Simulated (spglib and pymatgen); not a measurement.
Ba₂NdNbO₆: monoclinic, a = 10.5905 Å, b = 6.1283 Å, c = 6.1785 Å, α = 90.00°, β = 125.23°, γ = 90.00°.

Problem. Compute d for (2 0 -1) and (0 1 -1) and their interplanar angle.

Solution. d(2 0 -1) = 5.009 Å, d(0 1 -1) = 3.896 Å, angle between normals 75.5°; both lie in the zone [122].

Problem. Give the spacings of the planes (0 -1 2) and (0 1 -1) and the angle between them.

Solution. d(0 -1 2) = 2.333 Å, d(0 1 -1) = 3.896 Å, angle between normals 162.9°; both lie in the zone [-1 0 0].

Problem. Give the spacings of the planes (-2 1 1) and (203) and the angle between them.

Solution. d(-2 1 1) = 3.878 Å, d(203) = 1.330 Å, angle between normals 86.6°; both lie in the zone [3 8 -2].

Coordinates from mp-6167 of the Materials Project (computed, not measured). (spglib and pymatgen; tolerance 0.01 Å.)
